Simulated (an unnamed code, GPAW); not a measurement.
# Cutoff, mesh and smearing for V2NCl2 MXene monolayer, part 3 of 3

Aim: the settings at which the work function of V2NCl2 MXene monolayer stops moving.

GPAW 26.7.0 and the unnamed code; unnamed-code plane waves; layer without images along its normal, relaxation of atoms and in-plane cell (the session's first sound run).

So far, upper work function (eV): 4.58 in steps 3, 6 and 9.

## 10. Scheme Marzari-Vanderbilt, smearing 0.2

Level of this step: GPAW, PAW setups; slab in vacuum (GPAW).

Smearing changes the occupations near the Fermi level, and with them the level itself. Smearing helps the SCF of a metal converge, but it blurs occupations at band edges near the Fermi level.

Contents of run.py:

```python
import json
import numpy as np
from ase import Atoms
from gpaw import GPAW, PW

slab = Atoms(
    ['Cl', 'V', 'N', 'V', 'Cl'],
    positions=[
        [0.00000, 1.85271, 9.00000],
        [1.60450, 0.92636, 10.67736],
        [-0.00000, 0.00000, 11.55744],
        [0.00000, 1.85271, 12.43752],
        [1.60450, 0.92636, 14.11488]],
    cell=[[3.20899, -0.0, 0.0], [-1.6045, 2.77907, -0.0], [0.0, 0.0, 23.1149]],
    pbc=[True, True, False],
    magmoms=[0.0, 2.0, 0.0, 2.0, 0.0])

slab.calc = GPAW(mode=PW(500), xc='PBE', kpts={'size': (12, 12, 1), 'gamma': True},
                 occupations={'name': 'marzari-vanderbilt', 'width': 0.2}, nbands='140%',
                 convergence={'density': 1e-05}, maxiter=200,
                 poissonsolver={'dipolelayer': 'xy'},
                 symmetry={'tolerance': 1e-3}, txt='slab.txt')
result = {}
energy = slab.get_potential_energy()
fermi = slab.calc.get_fermi_level()
v = slab.calc.get_electrostatic_potential().mean((0, 1)) - fermi
n = slab.calc.get_pseudo_density().mean((0, 1))
L = slab.cell[2, 2]
z = np.arange(len(v)) * L / len(v)
low, high = slab.positions[:, 2].min(), slab.positions[:, 2].max()
below, above = np.interp([low - 6.8, high + 6.8], z, v)
slopes = [np.interp(x, z, np.gradient(v, z)) for x in (low - 6.8, high + 6.8)]
eps = np.array([[slab.calc.get_eigenvalues(k, s) for k in range(len(slab.calc.get_ibz_k_points()))]
                for s in range(slab.calc.get_number_of_spins())]) - fermi
top, bottom = eps[eps < 0].max(), eps[eps > 0].min()
dipole = slab.get_dipole_moment()[2]
print(f'energy {energy:.4f} eV, Fermi level {fermi:.4f} eV, dipole {dipole:.5f} e A')
print(f'potential 6.8 A off the faces, from the Fermi level: lower {below:.4f} eV, upper {above:.4f} eV')
print(f'slope of the potential there: lower {slopes[0]:.5f}, upper {slopes[1]:.5f} eV/A')
print(f'nearest levels on the mesh: {top:.4f} and {bottom:.4f} eV')
print('magnetic moment', round(slab.get_magnetic_moment(), 3))
result.update(energy=energy, fermi=fermi, dipole=dipole, below=below, above=above, slopes=slopes, edges=[top, bottom],
              z=z.tolist(), v=v.tolist(), n=n.tolist(), positions=slab.positions.tolist(),
              forces=slab.get_forces(apply_constraint=False).tolist(), moments=slab.get_magnetic_moments().tolist())
json.dump(result, open('result.json', 'w'))
```

The run is started by

```bash
$ OMP_NUM_THREADS=1 OPENBLAS_NUM_THREADS=1 python run.py
```

The program printed:

```text
energy -33.7890 eV, Fermi level -0.1279 eV, dipole -0.00032 e A
potential 6.8 A off the faces, from the Fermi level: lower 4.5597 eV, upper 4.5657 eV
slope of the potential there: lower 0.00016, upper -0.00016 eV/A
nearest levels on the mesh: -0.0026 and 0.0106 eV
magnetic moment 0.69
```

This step gave:

```yaml
levels_nearest_the_fermi_level_on_the_mesh: -0.002569, 0.01055 eV from the Fermi level
upper_work_function: 4.566 eV
lower_work_function: 4.560 eV
site_moments: 0.002447, 0.3122, -0.003628, 0.3122, 0.002447 μB
sum_of_the_site_moments: 0.6258 μB
```

The electrostatic potential energy of an electron (without an applied field's), less the Fermi level, planar mean oscillates, so the rows of the table below give means over windows of 1.35 Å about each position, cut where the curve ends. Its maxima inside the range that stand out by 2 % of the span (Å: eV): 9.8: -3.67, 11.2: -12.1, 11.9: -12.1, 13.3: -3.67. Its minima: 9.1: -18.9, 10.7: -15.4, 11.6: -16.2, 12.4: -15.4, 14.1: -18.9.

The electrostatic potential energy of an electron (without an applied field's), less the Fermi level, planar mean by z; means over each step:

```
z (Å)  electrostatic potential energy of an electron (without an applied field's), less the Fermi level, planar mean (eV)
 0.68                                                                                                                4.56
 2.03                                                                                                                4.56
 3.38                                                                                                                4.56
 4.73                                                                                                                4.56
 6.08                                                                                                                4.55
 7.43                                                                                                                4.06
 8.78                                                                                                               -9.48
10.13                                                                                                               -8.60
11.48                                                                                                               -13.7
12.83                                                                                                               -9.61
14.18                                                                                                               -10.4
15.53                                                                                                                3.68
16.88                                                                                                                4.56
18.23                                                                                                                4.56
19.58                                                                                                                4.57
20.93                                                                                                                4.57
22.28                                                                                                                4.57
```

The upper face's work function is 4.566 eV, against 4.579 eV in the first plane-wave PBE run at this geometry.

## 11. The ladder

The runs compared:

```
no.                                      run  upper work function (eV)  lower work function (eV)
  1                                       pw                     4.579                     4.573
  2                               cutoff 700                     4.577                     4.571
  3                             k mesh 18×18                     4.578                     4.572
  4  scheme Marzari-Vanderbilt, smearing 0.2                     4.566                     4.560
```

## 12. Without the dipole layer

The dipole layer is taken out and the cell repeats along the normal.

Changes to run.py since step 10:

```diff
@@ -14,3 +14,3 @@
     cell=[[3.20899, -0.0, 0.0], [-1.6045, 2.77907, -0.0], [0.0, 0.0, 23.1149]],
-    pbc=[True, True, False],
+    pbc=[True, True, True],
     magmoms=[0.0, 2.0, 0.0, 2.0, 0.0])
@@ -18,5 +18,4 @@
 slab.calc = GPAW(mode=PW(500), xc='PBE', kpts={'size': (12, 12, 1), 'gamma': True},
-                 occupations={'name': 'marzari-vanderbilt', 'width': 0.2}, nbands='140%',
+                 occupations={'name': 'fermi-dirac', 'width': 0.05}, nbands='140%',
                  convergence={'density': 1e-05}, maxiter=200,
-                 poissonsolver={'dipolelayer': 'xy'},
                  symmetry={'tolerance': 1e-3}, txt='slab.txt')
```

The program printed:

```text
energy -33.7941 eV, Fermi level -0.1419 eV, dipole -0.00032 e A
potential 6.8 A off the faces, from the Fermi level: lower 4.5756 eV, upper 4.5767 eV
slope of the potential there: lower -0.00010, upper -0.00042 eV/A
nearest levels on the mesh: -0.0037 and 0.0067 eV
magnetic moment 0.76
```

The run finished with changed settings (dipole = false and pbc_z = true); it serves as a test.

The two runs compared:

```
                    quantity  this run  sound run  difference
    upper work function (eV)    4.5767     4.5791    -0.00243
    lower work function (eV)    4.5756     4.5731     0.00243
sum of the site moments (μB)   0.68969    0.68969     -1.8e-7
```

## 13. Side by side

Results are gathered.

This step: comparison of work functions, dipole (GPAW 26.7.0).

Ladder, by row:

```
   step  code  work function, upper (eV)  work function, lower (eV)  dipole (e Å)
     pw  GPAW                      4.579                      4.573      -3.24e-4
ecut200  GPAW                      4.614                      4.608      -3.25e-4
ecut300  GPAW                      4.582                      4.576      -3.25e-4
ecut700  GPAW                      4.577                      4.571      -3.24e-4
     k4  GPAW                      4.532                      4.526      -3.23e-4
     k7  GPAW                      4.571                      4.564      -3.25e-4
    k18  GPAW                      4.578                      4.572      -3.24e-4
  smear  GPAW                      4.566                       4.56      -3.24e-4
  nodip  GPAW                      4.577                      4.576      -3.24e-4
```

## 14. Summary of results

```json
{"work function, upper and lower face": "4.579 and 4.573 eV", "dipole along the normal": "-3.2e-4 e Å"}
```

With plane waves and PBE the work function is 4.58 eV on the upper face and 4.57 eV on the lower. The other smearing (Marzari-Vanderbilt of 0.2 eV in place of Fermi-Dirac of 0.05) moves the two faces by -0.013 and -0.013 eV on the same mesh; a mesh is converged only for its smearing. Over the sound runs of the table the upper face's work function spans 4.566 (smear) to 4.579 eV (pw). The starting lattice was a guess from atomic radii; the relaxation moved it by 9 %. The small printed dipole stands for a step of 6.6 meV from the lower to the upper face, and the probes find 6.0 meV; values this small are near the numerical noise of both. One magnetic start was tried; another order may lie lower. The layer's cell and atoms come from the relaxation; spin-orbit coupling and temperature are left out.

[Logs are printed without paths, hosts, clocks, repeated set-up lines and the standing remarks that a program may print on its own settings, such as how far it seeks lower states.]

[Hosts, paths, dates, database ids (printed as entryN), source tags and the programs' standing remarks are cut or masked in the printed files.]
